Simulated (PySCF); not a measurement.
Gas-phase reaction: 2 GeF3 + O2 + 2 NO ⇌ 2 GeO2 + 2 NF3

Energies from PySCF, thermal terms from the rigid-rotor harmonic-oscillator model, ideal gas at 1 bar. † marks an energy on the PBE0/def2-TZVP geometry and frequencies; other levels use their own. Open shells (unrestricted): GeF3 (multiplicity 2), O2 (multiplicity 3), NO (multiplicity 2); the rest are closed-shell singlets. Spin-orbit splitting is ignored; it lowers the true energy and changes the entropy of NO. Ge: all electrons, no relativistic terms. GeF3, GeO2: computed as isolated molecules; such fragments, hydroxides, amides, oligomers or adducts are transient or little studied in the gas.

PBE0/def2-SVP† gives ΔH°(298 K) = 930 kJ.

Q: What do PBE0/def2-QZVP†, PBE/def2-TZVP†, PBE0/def2-TZVP give?

A: PBE0/def2-QZVP†: 895 kJ; PBE/def2-TZVP†: 749 kJ; PBE0/def2-TZVP: 892 kJ. For scale, ΔH°(298 K) is 930 kJ at this level, 904 kJ at ωB97M-V/def2-TZVP†, and runs from -15 to 1436 kJ over the 20 levels computed.
